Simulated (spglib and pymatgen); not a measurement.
Simulated powder pattern, Cu Kα1, λ = 1.54056 Å (kinematic, ideal powder, no thermal factors, no anomalous dispersion; the 14 strongest lines at most, above 1 %, up to 2θ = 90°):

```csv
2θ (°),I/Imax (%)
33.52,100
33.70,94
37.66,10
37.78,7.2
41.40,3.9
48.27,52
59.93,24
60.05,48
60.39,24
70.45,11
70.86,12
80.41,16
80.71,15
89.98,6.4
```

Q: Pick the candidate that matches the pattern.
A) Sr4Ti3O10, I4/mmm (No. 139), a = b = 3.9107 Å, c = 28.1832 Å, α = β = γ = 90.00°
B) SrMnO3, P6₃/mmc (No. 194), a = b = 5.4214 Å, c = 13.3775 Å, α = β = 90.00°, γ = 120.00°
C) SrH2O2, Pnma (No. 62), a = 9.8384 Å, b = 3.9130 Å, c = 6.0106 Å, α = β = γ = 90.00°
D) SrMn7O12, R-3, hexagonal axes (No. 148), a = b = 10.6841 Å, c = 6.4926 Å, α = β = 90.00°, γ = 120.00°

A: D, SrMn7O12, R-3, hexagonal axes (No. 148), a = b = 10.6841 Å, c = 6.4926 Å, α = β = 90.00°, γ = 120.00°

Other candidates: Sr4Ti3O10, DFT-relaxed, Materials Project mp-31213; SrH2O2, DFT-relaxed, Materials Project mp-27425; SrMnO3, DFT-relaxed, Materials Project mp-1193101.

Coordinates from mp-1105126 of the Materials Project (computed, not measured). Analysis: spglib and pymatgen, 0.01 Å.
